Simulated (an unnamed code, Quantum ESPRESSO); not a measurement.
# Band edges of 1T-CaClBr, 1 layer under strain, part 2 of 2

Wanted: deformation of the bands of 1T-CaClBr, 1 layer, driven from Python.

Quantum ESPRESSO 7.5; plane-wave DFT, PBE, GBRV ultrasoft pseudopotentials; geometry by the unnamed code with PAW datasets.

So far: The starting structure; Relaxation with the unnamed code.

## (3) Running the series

Under ESM bc1 levels count from the vacuum, or from the mean of the two vacuum levels where the sheet has a dipole, so band edges at unlike strains can be compared.

Level of this step: plane-wave DFT, PBE, GBRV ultrasoft pseudopotentials (Quantum ESPRESSO 7.5).

Contents of run.py:

```python
import json
import numpy as np
from ase import Atoms
from ase.calculators.espresso import Espresso, EspressoProfile

profile = EspressoProfile(command='mpirun -n 2 pw.x -nk 2', pseudo_dir='../pseudo')
pseudopotentials = {'Br': 'br_pbe_v1.4.uspp.F.UPF', 'Ca': 'ca_pbe_v1.uspp.F.UPF', 'Cl': 'cl_pbe_v1.4.uspp.F.UPF'}
system = {'ecutwfc': 40, 'ecutrho': 200, 'occupations': 'smearing', 'smearing': 'fd', 'degauss': 0.002}


def calculator(name, kpts, **extra):
    data = dict(control=dict(tprnfor=True, verbosity='high', disk_io='none'),
                system=system | extra,
                electrons=dict(conv_thr=1e-09, mixing_beta=0.4, mixing_mode='plain',
                               electron_maxstep=100))
    return Espresso(profile=profile, directory=name, pseudopotentials=pseudopotentials, kpts=kpts, input_data=data)


def centre(atoms):
    z = atoms.positions[:, 2]
    atoms.positions[:, 2] -= (z.max() + z.min()) / 2  # ESM wants the slab about z = 0
    return atoms

sheet = Atoms(
    ['Br', 'Ca', 'Cl'],
    scaled_positions=[
        [0.6666666667, 0.3333333333, 0.4190114481],
        [0.0000000000, 0.0000000000, 0.5075434821],
        [0.3333333333, 0.6666666667, 0.5823170303]],
    cell=[
        [4.205634951848, 0.000000000000, 0.000000000000],
        [-2.102817475924, 3.642186707344, 0.000000000000],
        [0.000000000000, 0.000000000000, 18.134790335800]],
    pbc=True)

rows = []
for strain in [-0.03, -0.015, 0.0, 0.015, 0.03]:
    atoms = sheet.copy()
    atoms.set_cell(sheet.cell.array * [[1 + strain], [1 + strain], [1]], scale_atoms=True)
    atoms = centre(atoms)
    atoms.calc = calculator(f's{strain:+.3f}', (12, 12, 1), assume_isolated='esm', esm_bc='bc1', nbnd=16)
    energy = atoms.get_potential_energy()
    levels = np.array([atoms.calc.get_eigenvalues(kpt=i) for i in range(len(atoms.calc.get_ibz_k_points()))])
    top, bottom = levels[:, 11].max(), levels[:, 12].min()
    direct = (levels[:, 12] - levels[:, 11]).min()
    rows.append([strain, energy, top, bottom, direct])
    print(f'strain {strain:+.3f}: E = {energy:.5f} eV, valence top {top:.3f}, conduction bottom {bottom:.3f}, '
          f'gap {bottom - top:.3f}, least direct gap {direct:.3f} eV')

x, energy, top, bottom, direct = np.array(rows).T
area = np.linalg.norm(np.cross(*sheet.cell[:2]))
stiffness = np.polyfit(x, energy, 2)[0] / area * 16.0218  # C11 + C12, heights clamped
print(f'valence and conduction edges move by {np.polyfit(x, top, 1)[0]:.2f} and {np.polyfit(x, bottom, 1)[0]:.2f} eV per unit biaxial strain')
print(f'C11 + C12 with clamped heights: {stiffness:.1f} N/m')
json.dump(dict(rows=rows, stiffness=stiffness), open('result.json', 'w'))
```

Launch:

```bash
$ OMP_NUM_THREADS=1 python run.py
```

What it wrote:

```text
strain -0.030: E = -2116.39651 eV, valence top -7.592, conduction bottom -2.464, gap 5.128, least direct gap 5.563 eV
strain -0.015: E = -2116.42894 eV, valence top -7.629, conduction bottom -2.453, gap 5.176, least direct gap 5.540 eV
strain +0.000: E = -2116.43895 eV, valence top -7.660, conduction bottom -2.449, gap 5.211, least direct gap 5.453 eV
strain +0.015: E = -2116.42888 eV, valence top -7.683, conduction bottom -2.451, gap 5.233, least direct gap 5.365 eV
strain +0.030: E = -2116.40079 eV, valence top -7.701, conduction bottom -2.458, gap 5.242, least direct gap 5.275 eV
valence and conduction edges move by -1.82 and 0.09 eV per unit biaxial strain
C11 + C12 with clamped heights: 46.9 N/m
```

The input that ASE wrote for the first run, and its log:

```
&CONTROL
   verbosity        = 'high'
   tprnfor          = .true.
   disk_io          = 'none'
   pseudo_dir       = '../pseudo'
/
&SYSTEM
   nbnd             = 16
   ecutwfc          = 40
   ecutrho          = 200
   occupations      = 'smearing'
   degauss          = 0.002
   smearing         = 'fd'
   assume_isolated  = 'esm'
   esm_bc           = 'bc1'
   ntyp             = 3
   nat              = 3
   ibrav            = 0
/
&ELECTRONS
   electron_maxstep = 100
   conv_thr         = 1e-09
   mixing_mode      = 'plain'
   mixing_beta      = 0.4
/
&IONS
/
&CELL
/
&FCP
/
&RISM
/
ATOMIC_SPECIES
Br 79.904 br_pbe_v1.4.uspp.F.UPF
Ca 40.078 ca_pbe_v1.uspp.F.UPF
Cl 35.45 cl_pbe_v1.4.uspp.F.UPF

K_POINTS automatic
12 12 1  0 0 0

CELL_PARAMETERS angstrom
4.07946590329256 0.00000000000000 0.00000000000000
-2.03973295164628 3.53292110612368 0.00000000000000
0.00000000000000 0.00000000000000 18.13479033580000

ATOMIC_POSITIONS angstrom
Br 2.0397329519 1.1776403686 -1.4807562469  
Ca 0.0000000000 0.0000000000 0.1247536277  
Cl -0.0000000002 2.3552807375 1.4807562469
```

```text
Program PWSCF v.7.5 starts
[citation notice left out]

     Parallel version (MPI & OpenMP), running on       2 processor cores
     Number of MPI processes:                 2
     Threads/MPI process:                     1

     MPI processes distributed on     1 nodes
[... 1 line left out ...]

Warning: card &CELL ignored
Warning: card &FCP ignored
Warning: card &RISM ignored

     Current dimensions of program PWSCF are:
     Max number of different atomic species (ntypx) = 10
     Max number of k-points (npk) =  40000
     Max angular momentum in pseudopotentials (lmaxx) =  4
     Message from routine setup:
     using ibrav=0 with symmetry is DISCOURAGED, use correct ibrav instead

     K-points division:     npool     =       2
     Subspace diagonalization in iterative solution of the eigenvalue problem:
     a serial algorithm will be used

     G-vector sticks info
     --------------------
     sticks:   dense  smooth     PW     G-vecs:    dense   smooth      PW
     Sum         823     649    199                84269    60257    9741

     Using Slab Decomposition

     bravais-lattice index     =            0
     lattice parameter (alat)  =       7.7091  a.u.
     unit-cell volume          =    1763.7880 (a.u.)^3
     number of atoms/cell      =            3
     number of atomic types    =            3
     number of electrons       =        24.00
     number of Kohn-Sham states=           16
     kinetic-energy cutoff     =      40.0000  Ry
     charge density cutoff     =     200.0000  Ry
     scf convergence threshold =      1.0E-09
     mixing beta               =       0.4000
     number of iterations used =            8  plain     mixing
     Exchange-correlation=  SLA  PW   PBX  PBC
                           (   1   4   3   4   0   0   0)

     Effective Screening Medium Method
     =================================
     Boundary Conditions: Vacuum-Slab-Vacuum
     total charge in unit cell        =   0.0000
     grid points for fit at edges     =        4

[... 10 lines left out ...]
     PseudoPot. # 1 for Br read from file:
     ../pseudo/br_pbe_v1.4.uspp.F.UPF
     Pseudo is Ultrasoft + core correction, Zval =  7.0
     Generated by new atomic code, or converted to UPF format
     Using radial grid of  879 points,  6 beta functions with:
                l(1) =   0
                l(2) =   0
                l(3) =   1
                l(4) =   1
                l(5) =   2
                l(6) =   2
     Q(r) pseudized with  8 coefficients,  rinner =    1.100   1.100   1.100
                                                       1.100   1.100

     PseudoPot. # 2 for Ca read from file:
     ../pseudo/ca_pbe_v1.uspp.F.UPF
     Pseudo is Ultrasoft + core correction, Zval = 10.0
     Generated by new atomic code, or converted to UPF format
     Using radial grid of  845 points,  6 beta functions with:
                l(1) =   0
[... 513 lines left out ...]

     End of self-consistent calculation

          k = 0.0000 0.0000 0.0000 (  7575 PWs)   bands (ev):

   -46.0284 -27.1164 -27.0226 -27.0226 -20.8500 -20.1111  -9.6497  -8.9761
    -8.9761  -8.0010  -7.5916  -7.5916  -1.9659  -1.6612  -1.6609  -1.2195

     occupation numbers
     1.0000   1.0000   1.0000   1.0000   1.0000   1.0000   1.0000   1.0000
     1.0000   1.0000   1.0000   1.0000   0.0000   0.0000   0.0000   0.0000

[... 108 lines left out ...]

     the Fermi energy is    -5.4924 ev

!    total energy              =    -155.55228791 Ry
     estimated scf accuracy    <          3.9E-10 Ry
     smearing contrib. (-TS)   =       0.00000000 Ry
     internal energy E=F+TS    =    -155.55228791 Ry

     The total energy is F=E-TS. E is the sum of the following terms:
     one-electron contribution =     343.06363914 Ry
     hartree contribution      =    -172.99638300 Ry
     xc contribution           =     -47.63156284 Ry
     ewald contribution        =    -277.98798121 Ry

     convergence has been achieved in  22 iterations

     negative rho (up, down):  1.488E-02 0.000E+00

     Forces acting on atoms (cartesian axes, Ry/au):

     atom    1 type  1   force =     0.00000000    0.00000000   -0.01102403
     atom    2 type  2   force =     0.00000000    0.00000000    0.00013948
     atom    3 type  3   force =     0.00000000   -0.00000000    0.01088766
     The non-local contrib.  to forces
     atom    1 type  1   force =     0.00000000    0.00000000    0.01205276
     atom    2 type  2   force =     0.00000000    0.00000000    0.00726086
     atom    3 type  3   force =     0.00000000   -0.00000000   -0.08565586
     The ionic contribution  to forces
     atom    1 type  1   force =    -0.00000000    0.00000000  -26.45346982
     atom    2 type  2   force =    -0.00000000    0.00000000    1.10930409
     atom    3 type  3   force =     0.00000000   -0.00000000   25.34416573
     The local contribution  to forces
     atom    1 type  1   force =    -0.00000001    0.00000000   26.44486370
     atom    2 type  2   force =    -0.00000000    0.00000000   -1.11681507
     atom    3 type  3   force =     0.00000000   -0.00000000  -25.24846995
     The core correction contribution to forces
     atom    1 type  1   force =     0.00000000   -0.00000000   -0.01444345
     atom    2 type  2   force =    -0.00000000    0.00000000    0.00038736
     atom    3 type  3   force =    -0.00000000    0.00000000    0.00082432
     The Hubbard contrib.    to forces
     atom    1 type  1   force =     0.00000000    0.00000000    0.00000000
     atom    2 type  2   force =     0.00000000    0.00000000    0.00000000
     atom    3 type  3   force =     0.00000000    0.00000000    0.00000000
     The SCF correction term to forces
     atom    1 type  1   force =    -0.00000000    0.00000000   -0.00002722
     atom    2 type  2   force =     0.00000000   -0.00000000    0.00000223
     atom    3 type  3   force =     0.00000000    0.00000000    0.00002341

     Total force =     0.015495     Total SCF correction =     0.000036
     Message from routine punch:
     Nothing written, as per user request (disk_io='none')

[... 1 line left out ...]

[... 1 line left out ...]

[... 1 line left out ...]

[... 3 lines left out ...]

[... 1 line left out ...]

[... 2 lines left out ...]

[... 1 line left out ...]

[... 1 line left out ...]

=------------------------------------------------------------------------------=
   JOB DONE.
=------------------------------------------------------------------------------=
```

Numbers from this step:

```
biaxial stiffness : 46.86 N/m
```

Table of band edge from the vacuum level by biaxial strain:

```csv
biaxial strain (%),valence top (eV),conduction bottom (eV)
-3.00,-7.59,-2.46
-1.50,-7.63,-2.45
0.00,-7.66,-2.45
1.50,-7.68,-2.45
3.00,-7.70,-2.46
```

Gap against biaxial strain:

```csv
biaxial strain (%),on the mesh (eV),least direct (eV)
-3.00,5.13,5.56
-1.50,5.18,5.54
0.00,5.21,5.45
1.50,5.23,5.36
3.00,5.24,5.28
```

The energy over the lowest by biaxial strain:

```csv
biaxial strain (%),energy over the lowest (meV)
-3.00,42.4
-1.50,10.0
0.00,0
1.50,10.1
3.00,38.2
```

## (4) The script: RPBE, GBRV ultrasoft

Level of this step: plane-wave DFT, RPBE, GBRV ultrasoft pseudopotentials made under PBE (Quantum ESPRESSO 7.5). input_dft overrides the functional of the files.

run.py is the input of step 3 with these lines changed:

```diff
@@ -7,3 +7,3 @@
 pseudopotentials = {'Br': 'br_pbe_v1.4.uspp.F.UPF', 'Ca': 'ca_pbe_v1.uspp.F.UPF', 'Cl': 'cl_pbe_v1.4.uspp.F.UPF'}
-system = {'ecutwfc': 40, 'ecutrho': 200, 'occupations': 'smearing', 'smearing': 'fd', 'degauss': 0.002}
+system = {'ecutwfc': 40, 'ecutrho': 200, 'input_dft': 'rpbe', 'occupations': 'smearing', 'smearing': 'fd', 'degauss': 0.002}
```

Launch:

```bash
$ OMP_NUM_THREADS=1 python run.py
```

What it wrote:

```text
strain -0.030: E = -2118.49506 eV, valence top -7.532, conduction bottom -2.269, gap 5.264, least direct gap 5.689 eV
strain -0.015: E = -2118.55694 eV, valence top -7.570, conduction bottom -2.259, gap 5.311, least direct gap 5.706 eV
strain +0.000: E = -2118.59533 eV, valence top -7.601, conduction bottom -2.257, gap 5.344, least direct gap 5.624 eV
strain +0.015: E = -2118.61259 eV, valence top -7.624, conduction bottom -2.261, gap 5.363, least direct gap 5.539 eV
strain +0.030: E = -2118.61080 eV, valence top -7.641, conduction bottom -2.272, gap 5.370, least direct gap 5.452 eV
valence and conduction edges move by -1.81 and -0.06 eV per unit biaxial strain
C11 + C12 with clamped heights: 49.3 N/m
```

This step gave:

| Quantity | Value |
| --- | --- |
| biaxial stiffness | 49.30 N/m |

Table of band edge from the vacuum level by biaxial strain:

```csv
biaxial strain (%),valence top (eV),conduction bottom (eV)
-3.00,-7.53,-2.27
-1.50,-7.57,-2.26
0.00,-7.60,-2.26
1.50,-7.62,-2.26
3.00,-7.64,-2.27
```

Table of gap by biaxial strain:

```csv
biaxial strain (%),on the mesh (eV),least direct (eV)
-3.00,5.26,5.69
-1.50,5.31,5.71
0.00,5.34,5.62
1.50,5.36,5.54
3.00,5.37,5.45
```

Energy over the lowest against biaxial strain:

```csv
biaxial strain (%),energy over the lowest (meV)
-3.00,118
-1.50,55.7
0.00,17.3
1.50,0
3.00,1.79
```

## (5) The arithmetic

Under equal strain ε in the plane, E = A (C11 + C12) ε². From the points at ±1.5 %: d²E/dε² = (10.01 + 10.07 − 2 × 0.00) meV / 0.015² = 89 eV, and 89/(2 × 15.318 Å²) × 16.02 = 47 N/m.

## (6) Results

| Property | Result |
| --- | --- |
| C11 + C12, heights clamped, PBE, GBRV ultrasoft | 47 N/m |
| gap on the mesh at zero strain, PBE, GBRV ultrasoft | 5.21 eV |
| valence top below the mean of the two vacuum levels at zero strain, PBE, GBRV ultrasoft | 7.66 eV |
| shift of the valence top per unit biaxial strain, PBE, GBRV ultrasoft | -1.8 eV |
| shift of the conduction bottom per unit biaxial strain, PBE, GBRV ultrasoft | 0.1 eV |
| C11 + C12, heights clamped, RPBE, GBRV ultrasoft (made under PBE) | 49 N/m |
| gap on the mesh at zero strain, RPBE, GBRV ultrasoft (made under PBE) | 5.34 eV |
| valence top below the mean of the two vacuum levels at zero strain, RPBE, GBRV ultrasoft (made under PBE) | 7.60 eV |
| shift of the valence top per unit biaxial strain, RPBE, GBRV ultrasoft (made under PBE) | -1.8 eV |
| shift of the conduction bottom per unit biaxial strain, RPBE, GBRV ultrasoft (made under PBE) | -0.1 eV |

What this shows: The sheet's biaxial stiffness comes to 47 N/m and its gap at zero strain to 5.21 eV (PBE, GBRV ultrasoft). From −3 % to +3 % the gap on the mesh goes from 5.13 to 5.24 eV; it is indirect at every strain. Heights are clamped under strain, which makes a sheet with several atomic planes too stiff. Zero strain is the PBE cell; under RPBE the energy is lowest near +2.0 %, so its stiffness is taken away from its own minimum. Semilocal gaps are too small. The sheet carries a dipole, so the two faces have unlike vacuum levels and the zero lies between them. Spin-orbit coupling is left out; depending on the atoms that carry the levels of interest, it can split and shift them by tens to hundreds of meV.

[Logs are printed without paths, hosts, clocks, repeated set-up lines and the standing remarks that a program may print on its own settings, such as how far it seeks lower states.]

[Hosts, paths, dates, database ids (printed as entryN), source tags and the programs' standing remarks are cut or masked in the printed files.]

[Maps of the electrostatic potential energy from the unnamed code leave out the sawtooth potential of an applied field or a dipole correction, so their vacuum need not be flat; planar profiles and work functions include it.]
